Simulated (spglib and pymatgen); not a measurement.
Space group C2/m (No. 12); a = 11.5041 Å, b = 4.8804 Å, c = 7.7787 Å, α = 90.00°, β = 131.29°, γ = 90.00°

| atom | site | symmetry | x | y | z |
|---|---|---|---|---|---|
| Eu | 4i | m | 0.4611 | 0.0000 | 0.2129 |
| Zn | 4i | m | 0.1448 | 0.0000 | 0.5986 |
| Pb | 4i | m | 0.1758 | 0.0000 | 0.2361 |

**Question.** How many optical modes are there at Γ, of which symmetry, and which show in IR and Raman spectra?

**Answer.** Point group 2/m, 6 atoms in the primitive cell, 18 modes. Γ = 6Ag + 3Bg + 3Au + 6Bu. Acoustic: Au + 2Bu. IR active: 2Au + 4Bu. Raman active: 6Ag + 3Bg. Silent: none. (Labels as in phonopy's character tables, standard setting.)

Structure: Materials Project mp-1225355, relaxed with DFT. (spglib and pymatgen; tolerance 0.01 Å.)
